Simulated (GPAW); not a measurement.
# Screening of a field by 2H-NbOSe monolayer, part 2 of 2

How does 2H-NbOSe monolayer screen a perpendicular field?

GPAW 26.7.0; GPAW, PAW setups; layer in a repeated cell with vacuum, relaxation of atoms and in-plane cell (the session's first sound run).

So far, dipole along the normal (e·Å): step 2 (relaxation) -0.0210; step 3 (plane waves, PBE) -0.0151; step 4 (field on) -0.0594; step 5 (In a field) -0.0374.

**8. Field on**

Level of this step: GPAW, PAW setups; slab in vacuum (GPAW).

run.py reads:

```python
import json
import numpy as np
from ase import Atoms
from gpaw import GPAW, PW
from gpaw.external import ConstantElectricField

slab = Atoms(
    ['Se', 'Nb', 'O'],
    positions=[
        [-0.00000, 1.84707, 7.00000],
        [0.00000, 0.00000, 8.82924],
        [-0.00000, 1.84707, 9.82227]],
    cell=[[3.19921, -0.0, 0.0], [-1.59961, 2.7706, 0.0], [0.0, 0.0, 16.8223]],
    pbc=[True, True, False])

slab.calc = GPAW(mode=PW(500), xc='PBE', kpts={'size': (12, 12, 1), 'gamma': True},
                 occupations={'name': 'fermi-dirac', 'width': 0.05}, nbands='160%',
                 convergence={'density': 1e-05}, maxiter=200,
                 poissonsolver={'dipolelayer': 'xy'},
                 external=ConstantElectricField(0.1, [0, 0, 1]),
                 symmetry={'tolerance': 1e-3}, txt='slab.txt')
result = {}
energy = slab.get_potential_energy()
fermi = slab.calc.get_fermi_level()
v = slab.calc.get_electrostatic_potential().mean((0, 1)) - fermi
n = slab.calc.get_pseudo_density().mean((0, 1))
L = slab.cell[2, 2]
z = np.arange(len(v)) * L / len(v)
low, high = slab.positions[:, 2].min(), slab.positions[:, 2].max()
below, above = np.interp([low - 4.8, high + 4.8], z, v)
slopes = [np.interp(x, z, np.gradient(v, z)) for x in (low - 4.8, high + 4.8)]
eps = np.array([[slab.calc.get_eigenvalues(k, s) for k in range(len(slab.calc.get_ibz_k_points()))]
                for s in range(slab.calc.get_number_of_spins())]) - fermi
top, bottom = eps[eps < 0].max(), eps[eps > 0].min()
dipole = slab.get_dipole_moment()[2]
print(f'energy {energy:.4f} eV, Fermi level {fermi:.4f} eV, dipole {dipole:.5f} e A')
print(f'potential 4.8 A off the faces, from the Fermi level: lower {below:.4f} eV, upper {above:.4f} eV')
print(f'slope of the potential there: lower {slopes[0]:.5f}, upper {slopes[1]:.5f} eV/A')
print(f'nearest levels on the mesh: {top:.4f} and {bottom:.4f} eV')
print('magnetic moment', round(slab.get_magnetic_moment(), 3))
result.update(energy=energy, fermi=fermi, dipole=dipole, below=below, above=above, slopes=slopes, edges=[top, bottom],
              z=z.tolist(), v=v.tolist(), n=n.tolist(), positions=slab.positions.tolist(),
              forces=slab.get_forces(apply_constraint=False).tolist(), moments=slab.get_magnetic_moments().tolist())
json.dump(result, open('result.json', 'w'))
```

The run is started by

```
$ OMP_NUM_THREADS=1 OPENBLAS_NUM_THREADS=1 python run.py
```

Output:

```text
energy -23.1018 eV, Fermi level -1.0245 eV, dipole 0.00676 e A
potential 4.8 A off the faces, from the Fermi level: lower 5.5017 eV, upper 5.3625 eV
slope of the potential there: lower -0.00013, upper 0.00073 eV/A
nearest levels on the mesh: -0.0007 and 0.0004 eV
magnetic moment 0.0
```

The job ended after 2.2 min (1 thread of Arm Neoverse V1, shared host; peak memory 0.38 GiB).

The electrostatic potential energy of an electron (without an applied field's), less the Fermi level, planar mean by z:

| z (Å) | electrostatic potential energy of an electron (without an applied field's), less the Fermi level, planar mean (eV) |
| --- | --- |
| 0.0 | 5.43 |
| 0.5 | 5.50 |
| 1.0 | 5.50 |
| 1.5 | 5.50 |
| 2.0 | 5.50 |
| 2.5 | 5.50 |
| 3.0 | 5.50 |
| 3.5 | 5.50 |
| 4.0 | 5.49 |
| 4.5 | 5.47 |
| 5.0 | 5.36 |
| 5.5 | 4.86 |
| 6.0 | 2.58 |
| 6.5 | -6.64 |
| 7.0 | -21.7 |
| 7.5 | -8.22 |
| 8.0 | -4.88 |
| 8.5 | -16.9 |
| 9.0 | -21.0 |
| 9.5 | -11.7 |
| 10.0 | -7.40 |
| 10.5 | 3.10 |
| 11.0 | 4.99 |
| 11.5 | 5.30 |
| 12.0 | 5.35 |
| 12.5 | 5.36 |
| 13.0 | 5.36 |
| 13.5 | 5.36 |
| 14.0 | 5.36 |
| 14.5 | 5.36 |
| 15.0 | 5.36 |
| 15.5 | 5.36 |
| 16.0 | 5.36 |
| 16.5 | 5.38 |

The dipole is now 0.00676 e Å, against -0.015 in the run without a field.

**9. Field on**

Changes to run.py since step 8:

```diff
@@ -19,3 +19,3 @@
                  poissonsolver={'dipolelayer': 'xy'},
-                 external=ConstantElectricField(0.1, [0, 0, 1]),
+                 external=ConstantElectricField(0.2, [0, 0, 1]),
                  symmetry={'tolerance': 1e-3}, txt='slab.txt')
```

Output:

```text
energy -23.1036 eV, Fermi level -1.0435 eV, dipole 0.02886 e A
potential 4.8 A off the faces, from the Fermi level: lower 5.7549 eV, upper 5.1646 eV
slope of the potential there: lower -0.00015, upper 0.00073 eV/A
nearest levels on the mesh: -0.0193 and 0.0001 eV
magnetic moment 0.0
```

It took 2.2 min on 1 thread; peak memory 0.38 GiB.

Electrostatic potential energy of an electron (without an applied field's), less the Fermi level, planar mean against z:

| z (Å) | electrostatic potential energy of an electron (without an applied field's), less the Fermi level, planar mean (eV) |
| --- | --- |
| 0 | 5.46 |
| 1 | 5.75 |
| 2 | 5.75 |
| 3 | 5.75 |
| 4 | 5.75 |
| 5 | 5.61 |
| 6 | 2.80 |
| 7 | -21.5 |
| 8 | -4.85 |
| 9 | -21.1 |
| 10 | -7.54 |
| 11 | 4.80 |
| 12 | 5.15 |
| 13 | 5.16 |
| 14 | 5.16 |
| 15 | 5.16 |
| 16 | 5.17 |

The dipole is now 0.0289 e Å, against -0.015 in the run without a field.

**10. In a field**

Changes to run.py since step 9:

```diff
@@ -19,3 +19,3 @@
                  poissonsolver={'dipolelayer': 'xy'},
-                 external=ConstantElectricField(0.2, [0, 0, 1]),
+                 external=ConstantElectricField(0.3, [0, 0, 1]),
                  symmetry={'tolerance': 1e-3}, txt='slab.txt')
```

Output:

```text
energy -23.1077 eV, Fermi level -1.0632 eV, dipole 0.05098 e A
potential 4.8 A off the faces, from the Fermi level: lower 6.0094 eV, upper 4.9674 eV
slope of the potential there: lower -0.00017, upper 0.00074 eV/A
nearest levels on the mesh: -0.0198 and 0.0008 eV
magnetic moment 0.0
```

Elapsed: 2.2 min, on 1 thread; peak memory 0.38 GiB.

The dipole is now 0.0510 e Å, against -0.015 in the run without a field.

**11. The series**

The members are put on one axis.

This step: induced dipole against applied field (GPAW 26.7.0).

Dipole along the normal against field:

| field (V/Å) | dipole along the normal (e·Å) |
| --- | --- |
| -0.200 | -0.0594 |
| -0.100 | -0.0374 |
| -0.050 | -0.0263 |
| 0.000 | -0.0151 |
| 0.050 | -0.00428 |
| 0.100 | 0.00676 |
| 0.200 | 0.0289 |
| 0.300 | 0.0510 |

**12. A changed run**

One more run, with changed settings.

This step: GPAW, PAW setups; slab in vacuum (GPAW 26.7.0).

Changes to run.py since step 10:

```diff
@@ -4,3 +4,2 @@
 from gpaw import GPAW, PW
-from gpaw.external import ConstantElectricField
 
@@ -16,6 +15,5 @@
 slab.calc = GPAW(mode=PW(500), xc='PBE', kpts={'size': (12, 12, 1), 'gamma': True},
-                 occupations={'name': 'fermi-dirac', 'width': 0.05}, nbands='160%',
-                 convergence={'density': 1e-05}, maxiter=200,
+                 occupations={'name': 'fermi-dirac', 'width': 0.05}, nbands='80%',
+                 convergence={'density': 1e-05}, maxiter=100,
                  poissonsolver={'dipolelayer': 'xy'},
-                 external=ConstantElectricField(0.3, [0, 0, 1]),
                  symmetry={'tolerance': 1e-3}, txt='slab.txt')
```

Output:

```text
ValueError: Too few bands!  Electrons: 25.0, bands: 80%
```

The job ended after 0.83 s (1 thread; peak memory 0.13 GiB).

The run ended with an error.

The program's message: “ValueError: Too few bands! Electrons: 25.0, bands: 80%”

The change that led to it: nbands = "80 % of the filled bands".

**13. What came out**

| Property | Result |
| --- | --- |
| work function, upper and lower face | 5.561 and 5.250 eV |
| dipole along the normal | -0.0151 e Å |
| induced dipole per field | 0.221 e Å per V/Å |
| out-of-plane polarisability per area, α/(ε0 A) | 4.51 Å |

In words: The field induces 0.221 e Å per V/Å, a polarisable thickness α/(ε0 A) of 4.51 Å beside 2.82 Å between the outermost nuclei. A perfect conductor would give the distance between its two image planes; a dielectric of thickness t gives t(1 - 1/ε). The two faces differ by 0.31 eV, the step that the slab's dipole makes (e p/(ε0 A) gives 0.31 eV), so the dipole layer is needed. The induced dipole is linear in the field over this range. The relaxation of atoms and cell ran in a fully periodic cell without the dipole layer, so the atoms of this polar layer felt a small spurious field. The cell holds an odd number of electrons, so without spin polarisation it must come out metallic and without a moment, whatever its true state. The layer's cell and atoms come from the relaxation; spin-orbit coupling and temperature are left out.

[Logs are printed without paths, hosts, clocks, repeated set-up lines and the standing remarks that a program may print on its own settings, such as how far it seeks lower states.]

[Hosts, paths, dates, database ids (printed as entryN), source tags and the programs' standing remarks are cut or masked in the printed files.]
